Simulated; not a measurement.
## Zr2NF2 monolayer: the cell at rest

Wanted: the relaxed cell of Zr2NF2 monolayer.

Calculated with an electronic-structure code; DFT PBEsol, scalar-relativistic, plane waves, PAW.

## 1. The starting structure

The cell holds 5 atoms: 1 N, 2 Zr and 2 F. Cell: a = 3.300 Å, b = 3.300 Å, c = 20.000 Å, α = 90.0°, β = 90.0°, γ = 120.0°. Vacuum lies along c.

## 2. Probe on a coarse mesh

First a cheap look: the gap decides the mesh and the occupations, the pressure tells how far the cell has to move.

The program solves this slab on a cell height of its own, 33.2 Å, in place of the one typed.

Contents of input.yaml:

```yaml
crystal:
  lattice:
    - [3.3, 0.0, 0.0]
    - [-1.65, 2.85788, 0.0]
    - [0.0, 0.0, 20.0]
  atoms:
    - { symbol: "N", position: [0.0, 0.0, 0.5] }
    - { symbol: Zr, position: [0.333333, 0.666667, 0.56] }
    - { symbol: Zr, position: [0.666667, 0.333333, 0.44] }
    - { symbol: F, position: [0.666667, 0.333333, 0.6175] }
    - { symbol: F, position: [0.333333, 0.666667, 0.3825] }
  periodic: [true, true, false]
kpoints:
  mp_grid: { grid: [6, 6, 1] }
hamiltonian:
  xc: pbesol
scf:
  occupations: { method: gaussian, width: 0.1 }
output:
  forces: true
  stress: true
  eigenvalues: true
```

Started as:

```
$ dft run input.yaml --threads 8 --pin off --max-ram 14336MiB --backend cpu --events-out ev --progress --plain --runs-dir out
```

Numbers of over 12 decimals in the logs are rounded to 6 here.

What it wrote:

```text
[...]
k-point 1: bands = [... 18 lower, -7.9021, -7.6046, -3.5961, -2.3546, -2.2185, -1.3246 (-1.3246°), -1.0415 (-1.0415°), -0.5362, ... 1 higher]
  k-point 2: bands = [... 18 lower, -7.7944, -7.6230, -4.5706, -1.5756, -1.0338, -0.9623, -0.1594, 0.1341, ... 1 higher]
  k-point 6: bands = [... 18 lower, -8.1932, -7.7825, -2.6111, -2.2320, -2.2320, -0.4722, 0.2032, 0.2032, ... 1 higher]
  ° read free of the cell's end (the report's vacuum.weakly_bound_levels)
[key lines of the parts left out:]
SCF converged after 7 iterations
Free energy (F): -10243.481638 eV
Fermi energy:    -2.236866 eV
P = ½ c Tr σ = -0.9215 N/m
```

It took 1.4 s on 8 threads of Arm Neoverse V2, shared host; peak memory 0.67 GiB; 6 s of CPU time.

This run has no spin polarisation although its electron count is odd.

This step gave:

- gap on the k-mesh: 0 eV
- area per atom: 1.886 Å²

The coarse mesh shows no gap.

## 3. Rough relaxation

A rough relaxation comes first, because large forces or stress need no tight tolerances yet.

The program solves this slab on a cell height of its own, 33.2 Å, in place of the one typed.

input.yaml, as its differences from that of step 2:

```diff
@@ -13,3 +13,3 @@
 kpoints:
-  mp_grid: { grid: [6, 6, 1] }
+  mp_grid: { grid: [9, 9, 1] }
 hamiltonian:
@@ -22 +22,6 @@
   eigenvalues: true
+relax:
+  adjacent_minimum: "off"
+  f_tol: 0.05
+  max_steps: 80
+  cell: { stress_2d_tol: 0.02 }
```

What it wrote:

```text
[...]
Crystal: 5 atoms, lattice volume = 313.109 Å³
Basis set: ecut = 420 eV, 6243 PW (Γ), exchange–correlation on 48×48×450 points (8 copies of the dense FFT grid, shifted against one another)
Bands: 27, of which v1, the nominal top of the filled ones, is band 22 counted from 1 (21 counted from 0)
Symmetry: 12 space group operations
[...]
cell:  # Å, volume = 305.2639 Å³
    - [3.258392, 0, 0]
    - [-1.629196, 2.821850, 0]
    - [0, 0, 33.2]
  atoms:
    - { symbol: N, position: [0, 0, 0.301205] }
    - { symbol: Zr, position: [0.333333, 0.666667, 0.336005] }
    - { symbol: Zr, position: [0.666667, 0.333333, 0.266405] }
    - { symbol: F, position: [0.666667, 0.333333, 0.375491] }
    - { symbol: F, position: [0.333333, 0.666667, 0.226918] }
[key lines of the parts left out:]
SCF converged after 5 iterations
Free energy (F): -10243.860545 eV
Fermi energy:    -3.463594 eV
P = ½ c Tr σ = -0.0092 N/m
```

Elapsed: 17 s, on 8 threads; peak memory 0.85 GiB; 95 s of CPU time.

Relaxation path:

```csv
step,energy less that of the first step (eV),largest force component (eV/Å),volume (Å³)
1,0.0000,2.4313,313.11
2,-0.2192,1.6773,300.73
3,-0.2932,0.2115,302.98
4,-0.2977,0.1289,303.41
5,-0.2221,1.0546,311.10
6,-0.2956,0.1573,306.70
7,-0.2989,0.0174,305.05
8,-0.2986,0.0040,305.51
9*,-0.2941,0.0049,305.51
10,-0.2943,0.0045,305.26
11*,-0.2941,0.0045,305.26
```

Relaxation steps marked * repeat the geometry before them on a plane-wave basis chosen anew for their cell, so energy and pressure can jump there. Relaxation step 5 was tried and not accepted.

The run keeps the 12 symmetry operations that it works with, so distortions that break them were not tested.

```csv
cell as run,before,after,change
a (Å),3.300,3.258,-1.3 %
b (Å),3.300,3.258,-1.3 %
```

The atoms that moved most (Å, along periodic axes as changes of fractional coordinates times the final cell, across vacuum about the mean position):

```csv
atom,dx,dy,dz,length
F4,0.000,0.000,0.116,0.116
F5,0.000,0.000,-0.116,0.116
Zr2,0.000,0.000,-0.045,0.045
Zr3,0.000,0.000,0.045,0.045
```

Final coordinates:

```
N Zr F
1.0
     3.25839    0.00000    0.00000
    -1.62920    2.82185    0.00000
     0.00000    0.00000   33.20000
N Zr F
1 2 2
Cartesian
  0.0000 0.0000 10.0000
  0.0000 1.8812 11.1554
  1.6292 0.9406 8.8446
  1.6292 0.9406 12.4663
  0.0000 1.8812 7.5337
```

Numbers from this step:

| Property | Result |
| --- | --- |
| area per atom | 1.839 Å² |

The relaxation ends with a largest force component of 0.0045 eV/Å.

## 4. Bringing the structure to rest

The cell and atoms are relaxed, since residual forces and stress would shift the frequencies.

Contents of input.yaml:

```yaml
crystal:
  lattice:
    - [3.258392192, 0.0, 0.0]
    - [-1.629196096, 2.8218504138, 0.0]
    - [0.0, 0.0, 33.2]
  atoms:
    - { symbol: "N", position: [0.0, 0.0, 0.3012048193] }
    - { symbol: Zr, position: [0.3333333333, 0.6666666667, 0.3360046841] }
    - { symbol: Zr, position: [0.6666666667, 0.3333333333, 0.2664049545] }
    - { symbol: F, position: [0.6666666667, 0.3333333333, 0.375491159] }
    - { symbol: F, position: [0.3333333333, 0.6666666667, 0.2269184796] }
  periodic: [true, true, false]
kpoints:
  mp_grid: { grid: [12, 12, 1] }
hamiltonian:
  xc: pbesol
scf:
  occupations: { method: gaussian, width: 0.1 }
output:
  forces: true
  stress: true
  eigenvalues: true
  write_density: true
  write_potential: true
  elf: true
  volumetric_format: npy
relax:
  adjacent_minimum: "off"
  f_tol: 0.005
  max_steps: 80
  cell: { stress_2d_tol: 0.02 }
```

What it wrote:

```text
[...]
Crystal: 5 atoms, lattice volume = 305.264 Å³
Basis set: ecut = 420 eV, 6087 PW (Γ), exchange–correlation on 48×48×450 points (8 copies of the dense FFT grid, shifted against one another)
Bands: 27, of which v1, the nominal top of the filled ones, is band 22 counted from 1 (21 counted from 0)
Symmetry: 12 space group operations
[...]
k-points: 19 of 144
[...]
SCF iter   1: F=—  HF=-10243.880899 eV  |F-HF|=—  |Δ(HF+E_count)|=         —  Δρ=5.32e-3  dr2=6.91e-2  ethr=1.77e-3  ⟨swp⟩=11.2  Hψ=3600  notcnv=0
[...]
SCF iter   8: F=-10243.866002 eV  HF=-10243.866002 eV  |F-HF|=2.51e-8  |Δ(HF+E_count)|=   4.48e-8  Δρ=5.12e-7  dr2=5.94e-10  ethr=3.21e-11  ⟨swp⟩=11.4  Hψ=4464  notcnv=0
SCF 1 converged in 8 iterations: F = -10243.866002 eV  dr2 = 5.94e-10
[...]
relax step   1: F+E_penalty+E_count = -10243.86600164 eV  Δ(F+E_penalty+E_count) = +0.000e0 eV  max|allowed force component| = 4.977e-2 eV/Å  Δτ_max = 0.0000 Å  P = -0.114 N/m  Ω = 305.264 Å³  fix = [c, alpha, beta]  reactions: c +0.000 N/m  (8 SCF iters, dr2 threshold 1.00e-7 eV, accepted)
Crystal: 5 atoms, lattice volume = 304.347 Å³
Basis set: ecut = 420 eV, 6039 PW (Γ), exchange–correlation on 48×48×450 points (8 copies of the dense FFT grid, shifted against one another)
[...]
SCF iter   5: F=-10243.866544 eV  HF=-10243.866544 eV  |F-HF|=6.04e-8  |Δ(HF+E_count)|=   1.56e-7  Δρ=4.16e-6  dr2=5.23e-8  ethr=3.60e-10  ⟨swp⟩=22.6  Hψ=6238  notcnv=0
SCF 2 converged in 5 iterations: F = -10243.866544 eV  dr2 = 5.23e-8
relax step   2: F+E_penalty+E_count = -10243.86654358 eV  Δ(F+E_penalty+E_count) = -5.419e-4 eV  max|allowed force component| = 6.982e-2 eV/Å  Δτ_max = 0.0094 Å  P = -0.051 N/m  Ω = 304.347 Å³  energy of the carried Pulay correction = +6.506e-4 eV  fix = [c, alpha, beta]  (5 SCF iters, dr2 threshold 1.55e-7 eV, rejected (line search))
Crystal: 5 atoms, lattice volume = 304.760 Å³
Basis set: ecut = 420 eV, 6063 PW (Γ), exchange–correlation on 48×48×450 points (8 copies of the dense FFT grid, shifted against one another)
[...]
SCF iter   8: F=-10243.866554 eV  HF=-10243.866554 eV  |F-HF|=5.46e-12  |Δ(HF+E_count)|=   1.05e-9  Δρ=3.56e-8  dr2=2.93e-12  ethr=1.00e-12  ⟨swp⟩=12.5  Hψ=4385  notcnv=0
SCF 3 converged in 8 iterations: F = -10243.866554 eV  dr2 = 2.93e-12
relax step   3: F+E_penalty+E_count = -10243.86655358 eV  Δ(F+E_penalty+E_count) = -5.519e-4 eV  max|allowed force component| = 5.005e-3 eV/Å  Δτ_max = 0.0038 Å  P = -0.027 N/m  Ω = 304.760 Å³  energy of the carried Pulay correction = +3.576e-4 eV  fix = [c, alpha, beta]  reactions: c -0.000 N/m  (8 SCF iters, accepted)
[...]
relax step   4: F+E_penalty+E_count = -10243.86657800 eV  Δ(F+E_penalty+E_count) = -2.442e-5 eV  max|allowed force component| = 1.212e-3 eV/Å  Δτ_max = 0.0001 Å  P = -0.010 N/m  Ω = 304.727 Å³  energy of the carried Pulay correction = +3.804e-4 eV  fix = [c, alpha, beta]  reactions: c -0.000 N/m  (4 SCF iters, dr2 threshold 1.57e-9 eV, accepted)
[...]
relax step   5: F+E_penalty+E_count = -10243.86613780 eV  Δ(F+E_penalty+E_count) = +4.402e-4 eV  max|allowed force component| = 1.146e-3 eV/Å  Δτ_max = 0.0000 Å  P = -0.020 N/m  Ω = 304.727 Å³  fix = [c, alpha, beta]  reactions: c -0.000 N/m  stress off target by 2.01e-2 N/m on what of the cell is left free  SCF on the basis re-selected at this cell (its energy is not comparable with the rows above)  (7 SCF iters)
[...]
relax step   6: F+E_penalty+E_count = -10243.86617014 eV  Δ(F+E_penalty+E_count) = -3.235e-5 eV  max|allowed force component| = 3.264e-4 eV/Å  Δτ_max = 0.0001 Å  P = +0.001 N/m  Ω = 304.683 Å³  energy of the carried Pulay correction = +3.157e-5 eV  fix = [c, alpha, beta]  reactions: c +0.000 N/m  (4 SCF iters, dr2 threshold 4.51e-10 eV, accepted)
[...]
SCF iter   1: F=—  HF=-10243.866291 eV  |F-HF|=—  |Δ(HF+E_count)|=         —  Δρ=2.07e-6  dr2=3.93e-9  ethr=9.28e-8  ⟨swp⟩=7.2  Hψ=6219  notcnv=0
eigensolver tolerance schedule: the retry pair's looser diagonalisation over-reported the residual by 10153.73 of it (diagonalisation noise at 0.44 of the residual, at the tolerance the schedule requests for it); recorded, not acted on — ethr = c·dr2/N_el stays at c = 1.0e-1
SCF iter   2: F=—  HF=-10243.866117 eV  |F-HF|=—  |Δ(HF+E_count)|=   1.74e-4  Δρ=2.38e-6  dr2=8.59e-9  ethr=9.14e-12  ⟨swp⟩=6.0  Hψ=2176  notcnv=0
[...]
SCF iter   5: F=-10243.866117 eV  HF=-10243.866117 eV  |F-HF|=9.09e-11  |Δ(HF+E_count)|=  4.00e-11  Δρ=2.31e-8  dr2=1.16e-12  ethr=1.00e-12  ⟨swp⟩=13.9  Hψ=4213  notcnv=0
SCF 7 converged in 5 iterations: F = -10243.866117 eV  dr2 = 1.16e-12
relax step   7: F+E_penalty+E_count = -10243.86611696 eV  Δ(F+E_penalty+E_count) = +5.318e-5 eV  max|allowed force component| = 3.133e-4 eV/Å  Δτ_max = 0.0000 Å  P = +0.000 N/m  Ω = 304.683 Å³  fix = [c, alpha, beta]  reactions: c +0.000 N/m  stress off target by 2.51e-4 N/m on what of the cell is left free  SCF on the basis re-selected at this cell (its energy is not comparable with the rows above)  (5 SCF iters)
[...]
WARN: The output density's exchange-correlation potential varies sharply where the density is thin. Do not read a vacuum level from v_tot or v_xc, or from such a field of the output density. On a cell that repeats whose density bears no net charge and no dipole along the vacuum's axis use v_es (v_loc + v_h of the components); under efield.dipole_correction with no amplitude use v_es + v_field, which holds any externa [...]
SCF converged after 5 iterations
Free energy (F): -10243.866117 eV
[...]
Internal energy: -10243.854417 eV  (E = F + TS)
E sigma→0 (E₀):  -10243.860267 eV
Entropy (-TS):   -0.011700 eV (-2.340 meV/atom)
Fermi energy:    -3.497229 eV
[...]
--- Forces (eV/Å), atoms counted from 1 ---
  atom   1  N      0.00000000     0.00000000     0.00000000
  atom   2  Zr     0.00000000    -0.00000000    -0.00018238
  atom   3  Zr    -0.00000000     0.00000000     0.00018238
  atom   4  F      0.00000000     0.00000000     0.00031333
  atom   5  F      0.00000000    -0.00000000    -0.00031333
  max |Σ_I F_I| component: 9.25e-18 eV/Å
--- 2D stress c σ (N/m, compression-positive) ---
        0.000251       0.000000      -0.000000
        0.000000       0.000251      -0.000000
       -0.000000      -0.000000       0.000000
  P = ½ c Tr σ = 0.0003 N/m
--- Band table (eV; the first three rows and the last of 19) ---
  k-point 0: bands = [... 18 lower, -8.9468, -8.9468, -4.0832, -4.0832, -3.2695, -2.3137, -2.2277, -1.1828, ... 1 higher]
  k-point 1: bands = [... 18 lower, -9.0731, -8.9710, -4.3573, -3.9368, -3.2827, -2.0528, -1.9934, -1.6606, ... 1 higher]
  k-point 2: bands = [... 18 lower, -9.2076, -9.0109, -4.9084, -3.5177, -3.2707, -1.9721, -1.7216, -1.3869, ... 1 higher]
  k-point 18: bands = [... 18 lower, -9.3861, -8.9836, -3.6929, -3.5191, -3.5191, -1.2712, -0.6297, -0.6297, ... 1 higher]
--- Relaxed structure (5 steps of the walk, 4 accepted, 2 SCFs on fresh bases) ---
[...]
cell:  # Å, volume = 304.6830 Å³
    - [3.255291, 0.0, 0]
    - [-1.627645, 2.819164, 0]
    - [0, 0, 33.2]
  atoms:
    - { symbol: N, position: [0, 0, 0.301205] }
    - { symbol: Zr, position: [0.333333, 0.666667, 0.336097] }
    - { symbol: Zr, position: [0.666667, 0.333333, 0.266312] }
    - { symbol: F, position: [0.666667, 0.333333, 0.375610] }
    - { symbol: F, position: [0.333333, 0.666667, 0.226799] }
```

Run time: 14 s. Hardware: 8 threads; peak memory 0.91 GiB; 84 s of CPU time.

Little changed from the start: no atom moved by 0.005 Å and no cell edge by 0.1 %.

This step gave:

* area per atom: 1.835 Å²

Valence density in the ac plane at fractional y = 0.333, with atoms of Zr and F within 0.2 Å of it. It is the smooth field of the valence electrons, not physical close to the nuclei.

Values in units of 1e0 e/Å³, 24 rows by 14 columns, each cell a mean:
```
0.0 0.0 0.0 0.0 0.0 0.0 0.0 0.0 0.0 0.0 0.0 0.0 0.0 0.0
0.0 0.0 0.0 0.0 0.0 0.0 0.0 0.0 0.0 0.0 0.0 0.0 0.0 0.0
0.0 0.0 0.0 0.0 0.0 0.0 0.0 0.0 0.0 0.0 0.0 0.0 0.0 0.0
0.0 0.0 0.0 0.0 0.0 0.0 0.0 0.0 0.0 0.0 0.0 0.0 0.0 0.0
0.0 0.0 0.0 0.0 0.0 0.0 0.0 0.0 0.0 0.0 0.0 0.0 0.0 0.0
0.0 0.0 0.0 0.0 0.0 0.0 0.0 0.0 0.0 0.0 0.0 0.0 0.0 0.0
0.0 0.0 0.0 0.0 0.0 0.0 0.0 0.0 0.0 0.0 0.0 0.0 0.0 0.0
0.0 0.0 0.0 0.0 0.0 0.0 0.0 0.0 0.0 0.0 0.0 0.0 0.0 0.0
0.0 0.0 0.0 0.0 0.0 0.0 0.0 0.0 0.0 0.0 0.0 0.0 0.0 0.0
0.0 0.0 0.0 0.0 0.0 0.0 0.0 0.0 0.0 0.0 0.0 0.0 0.0 0.0
0.0 0.0 0.0 0.0 0.0 0.0 0.0 0.0 0.0 0.0 0.0 0.0 0.0 0.0
0.0 0.0 0.0 0.0 0.0 0.0 0.0 0.0 0.0 0.0 0.0 0.0 0.0 0.0
0.0 0.0 0.0 0.0 0.0 0.0 0.0 0.0 0.0 0.0 0.0 0.0 0.0 0.0
0.0 0.0 0.0 0.0 0.0 0.0 0.0 0.0 0.0 0.0 0.0 0.0 0.0 0.0
0.1 0.0 0.0 0.0 0.1 0.1 0.4 1.3 3.1 4.7 4.1 2.1 0.8 0.3
0.3 0.4 0.5 0.4 0.4 0.3 0.4 0.8 1.8 2.6 2.3 1.3 0.6 0.3
0.4 0.5 0.6 0.5 0.5 0.3 0.3 0.3 0.4 0.4 0.4 0.3 0.3 0.3
0.3 0.2 0.2 0.2 0.3 0.6 1.3 2.6 3.4 3.5 3.5 3.1 1.9 0.9
0.2 0.2 0.2 0.2 0.2 0.2 0.2 0.3 0.4 0.5 0.4 0.3 0.2 0.1
0.0 0.0 0.0 0.0 0.0 0.0 0.0 0.0 0.0 0.0 0.0 0.0 0.0 0.0
0.0 0.0 0.0 0.0 0.0 0.0 0.0 0.0 0.0 0.0 0.0 0.0 0.0 0.0
0.0 0.0 0.0 0.0 0.0 0.0 0.0 0.0 0.0 0.0 0.0 0.0 0.0 0.0
0.0 0.0 0.0 0.0 0.0 0.0 0.0 0.0 0.0 0.0 0.0 0.0 0.0 0.0
0.0 0.0 0.0 0.0 0.0 0.0 0.0 0.0 0.0 0.0 0.0 0.0 0.0 0.0
```
Columns run along a (3.3 Å), rows up along c (33.2 Å). Atoms in or near the plane, at fractional coordinates: Zr at (0.67, 0.27), F at (0.67, 0.38).

ELF in the ac plane at fractional y = 0.333, with atoms of Zr and F within 0.2 Å of it. It is the smooth field of the valence electrons, not physical close to the nuclei.

Ten even steps from '0' (0.00) to '9' (0.75), each cell a mean:
```
00000000000000000
00000000000000000
00000000000000000
00000000000000000
00000000000000000
00000000000000000
00000000000000000
00000000000000000
00000000000000000
00000000000000000
00000000000000000
00000000000000000
00000000000000000
00000000000000000
20000136899889875
22333223456666542
44555433233443323
22332226998679985
24555421123332211
01111000000000000
00000000000000000
00000000000000000
00000000000000000
00000000000000000
```
Columns run along a (3.3 Å), rows up along c (33.2 Å). Atoms in or near the plane, at fractional coordinates: Zr at (0.67, 0.27), F at (0.67, 0.38).

Electrostatic potential energy in the ac plane at fractional y = 0.333, with atoms of Zr and F within 0.2 Å of it. With pseudopotentials it is smooth inside the atoms' cores, unlike the true potential.

Values in eV, 24 rows by 14 columns, each cell a mean:
```
  0   0   0   0   0   0   0   0   0   0   0   0   0   0
  0   0   0   0   0   0   0   0   0   0   0   0   0   0
  0   0   0   0   0   0   0   0   0   0   0   0   0   0
  0   0   0   0   0   0   0   0   0   0   0   0   0   0
  0   0   0   0   0   0   0   0   0   0   0   0   0   0
  0   0   0   0   0   0   0   0   0   0   0   0   0   0
  0   0   0   0   0   0   0   0   0   0   0   0   0   0
  0   0   0   0   0   0   0   0   0   0   0   0   0   0
  0   0   0   0   0   0   0   0   0   0   0   0   0   0
  0   0   0   0   0   0   0   0   0   0   0   0   0   0
  0   0   0   0   0   0   0   0   0   0   0   0   0   0
  0   0   0   0   0   0   0   0   0   0   0   0   0   0
  0   0   0   0   0   0   0   0   0   0   0   0   0   0
  0   0   0   0   0   0   0   0   0   0   0   0   0   0
 -2  -2  -2  -2  -1  -2  -4 -12 -17 -18 -18 -15  -8  -2
-11 -13 -15 -15 -12 -10  -8 -11 -14 -15 -15 -13  -9  -8
 -8 -10 -11 -10  -9  -8  -8  -9 -10 -10 -10  -9  -8  -8
-11  -7  -5  -6  -9 -17 -27 -31 -32 -32 -32 -32 -30 -22
 -4  -3  -3  -3  -3  -5  -7  -9 -12 -13 -12 -11  -8  -6
  0   0   0   0   0   0   0   0  -1  -1  -1   0   0   0
  0   0   0   0   0   0   0   0   0   0   0   0   0   0
  0   0   0   0   0   0   0   0   0   0   0   0   0   0
  0   0   0   0   0   0   0   0   0   0   0   0   0   0
  0   0   0   0   0   0   0   0   0   0   0   0   0   0
```
Columns run along a (3.3 Å; values clipped at the 3rd and 97th percentile), rows up along c (33.2 Å). Atoms in or near the plane, at fractional coordinates: Zr at (0.67, 0.27), F at (0.67, 0.38).

(Part 1 of 2 ends here.)

[Logs are printed without paths, hosts, clocks, repeated set-up lines and the standing remarks that a program may print on its own settings, such as how far it seeks lower states.]

[Hosts, paths, dates, database ids (printed as entryN), source tags and the programs' standing remarks are cut or masked in the printed files.]
